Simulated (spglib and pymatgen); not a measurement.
Space group Fm-3m (No. 225); a = 9.2487 Å, b = 9.2487 Å, c = 9.2487 Å, α = 90.00°, β = 90.00°, γ = 90.00°

```
atom  site  symmetry       x       y       z
----  ----  --------  ------  ------  ------
Rb      8c      -43m  0.2500  0.2500  0.2500
Rb      4b      m-3m  0.5000  0.5000  0.5000
Sc      4a      m-3m  0.0000  0.0000  0.0000
F      24e      4m.m  0.0000  0.0000  0.2180
```

Task: Expand the sites to the full conventional cell.

Result: 40 atoms, in fractional coordinates:

```json
[
 {"atom": "Rb", "x": "0.2500", "y": "0.2500", "z": "0.2500"},
 {"atom": "Rb", "x": "0.2500", "y": "0.2500", "z": "0.7500"},
 {"atom": "Rb", "x": "0.2500", "y": "0.7500", "z": "0.2500"},
 {"atom": "Rb", "x": "0.2500", "y": "0.7500", "z": "0.7500"},
 {"atom": "Rb", "x": "0.7500", "y": "0.2500", "z": "0.2500"},
 {"atom": "Rb", "x": "0.7500", "y": "0.2500", "z": "0.7500"},
 {"atom": "Rb", "x": "0.7500", "y": "0.7500", "z": "0.2500"},
 {"atom": "Rb", "x": "0.7500", "y": "0.7500", "z": "0.7500"},
 {"atom": "Rb", "x": "0.0000", "y": "0.0000", "z": "0.5000"},
 {"atom": "Rb", "x": "0.0000", "y": "0.5000", "z": "0.0000"},
 {"atom": "Rb", "x": "0.5000", "y": "0.0000", "z": "0.0000"},
 {"atom": "Rb", "x": "0.5000", "y": "0.5000", "z": "0.5000"},
 {"atom": "Sc", "x": "0.0000", "y": "0.0000", "z": "0.0000"},
 {"atom": "Sc", "x": "0.0000", "y": "0.5000", "z": "0.5000"},
 {"atom": "Sc", "x": "0.5000", "y": "0.0000", "z": "0.5000"},
 {"atom": "Sc", "x": "0.5000", "y": "0.5000", "z": "0.0000"},
 {"atom": "F", "x": "0.0000", "y": "0.0000", "z": "0.2180"},
 {"atom": "F", "x": "0.0000", "y": "0.0000", "z": "0.7820"},
 {"atom": "F", "x": "0.0000", "y": "0.2180", "z": "0.0000"},
 {"atom": "F", "x": "0.0000", "y": "0.2820", "z": "0.5000"},
 {"atom": "F", "x": "0.0000", "y": "0.5000", "z": "0.2820"},
 {"atom": "F", "x": "0.0000", "y": "0.5000", "z": "0.7180"},
 {"atom": "F", "x": "0.0000", "y": "0.7180", "z": "0.5000"},
 {"atom": "F", "x": "0.0000", "y": "0.7820", "z": "0.0000"},
 {"atom": "F", "x": "0.2180", "y": "0.0000", "z": "0.0000"},
 {"atom": "F", "x": "0.2180", "y": "0.5000", "z": "0.5000"},
 {"atom": "F", "x": "0.2820", "y": "0.0000", "z": "0.5000"},
 {"atom": "F", "x": "0.2820", "y": "0.5000", "z": "0.0000"},
 {"atom": "F", "x": "0.5000", "y": "0.0000", "z": "0.2820"},
 {"atom": "F", "x": "0.5000", "y": "0.0000", "z": "0.7180"},
 {"atom": "F", "x": "0.5000", "y": "0.2180", "z": "0.5000"},
 {"atom": "F", "x": "0.5000", "y": "0.2820", "z": "0.0000"},
 {"atom": "F", "x": "0.5000", "y": "0.5000", "z": "0.2180"},
 {"atom": "F", "x": "0.5000", "y": "0.5000", "z": "0.7820"},
 {"atom": "F", "x": "0.5000", "y": "0.7180", "z": "0.0000"},
 {"atom": "F", "x": "0.5000", "y": "0.7820", "z": "0.5000"},
 {"atom": "F", "x": "0.7180", "y": "0.0000", "z": "0.5000"},
 {"atom": "F", "x": "0.7180", "y": "0.5000", "z": "0.0000"},
 {"atom": "F", "x": "0.7820", "y": "0.0000", "z": "0.0000"},
 {"atom": "F", "x": "0.7820", "y": "0.5000", "z": "0.5000"}
]
```

The structure is the DFT-relaxed one (GGA, GGA+U or r2SCAN) of Materials Project entry mp-1113822. Worked out with spglib and pymatgen to 0.01 Å.
